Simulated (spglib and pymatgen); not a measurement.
## Ce(CoP)$_{2}$: one structure

Space group I4/mmm (No. 139); a = 3.9116 Å, b = 3.9116 Å, c = 9.3990 Å, α = 90.00°, β = 90.00°, γ = 90.00°

| atom | site | symmetry | x | y | z |
|---|---|---|---|---|---|
| Ce | 2a | 4/mmm | 0.0000 | 0.0000 | 0.0000 |
| Co | 4d | -4m2 | 0.0000 | 0.5000 | 0.2500 |
| P | 4e | 4mm | 0.0000 | 0.0000 | 0.3688 |

Question: Which lines does a powder of this crystal give with Cu Kα radiation (λ = 1.54184 Å)?

Answer: Simulated powder pattern, Cu Kα, λ = 1.54184 Å (kinematic, ideal powder, no thermal factors, no anomalous dispersion; the 30 strongest lines at most, above 1 %, up to 2θ = 90°):

```csv
2θ (°),d (Å),I/Imax (%),hkl
24.65,3.611,40,(101)
32.37,2.766,6.2,(110)
36.75,2.445,56,(103)
37.74,2.384,100,(112)
38.31,2.350,15,(004)
46.43,1.956,43,(200)
51.00,1.791,1.2,(114)
53.26,1.720,10,(211)
54.13,1.694,15,(105)
60.63,1.527,25,(213)
61.71,1.503,14,(204)
67.76,1.383,13,(220)
68.88,1.363,18,(116)
73.30,1.292,2.0,(301)
74.03,1.281,12,(215)
74.75,1.270,1.5,(107)
77.10,1.237,1.2,(310)
79.64,1.204,5.8,(303)
80.25,1.196,20,(312)
80.60,1.192,6.2,(224)
82.02,1.175,3.8,(008)
```

Structure: Materials Project mp-5820, relaxed with DFT. By spglib and pymatgen, symprec 0.01 Å.
